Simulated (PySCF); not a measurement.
Precursor series Zr F-OH. Gas-phase values, no solvent. One relaxed conformer stands for each flexible species; it need not be the lowest.

Method: TPSSh-D3(BJ)/def2-TZVP // r2SCAN-D4/def2-SVP run with PySCF. All candidates: neutral, multiplicity 1. 

```yaml
LUMO: -1.15 eV
HOMO–LUMO gap: 8.12 eV
HOMO: -9.27 eV
```

Question: Which member has these values?
A) [Zr(F)4]
B) [Zr(F)2(OH)2]
C) [Zr(OH)4]
D) [Zr(F)3(OH)]

Answer: D, [Zr(F)3(OH)]. The others give [Zr(OH)4]: -0.19 eV, 7.34 eV, -7.52 eV; [Zr(F)2(OH)2]: -0.61 eV, 8.00 eV, -8.61 eV; [Zr(F)4]: -1.79 eV, 9.28 eV, -11.07 eV
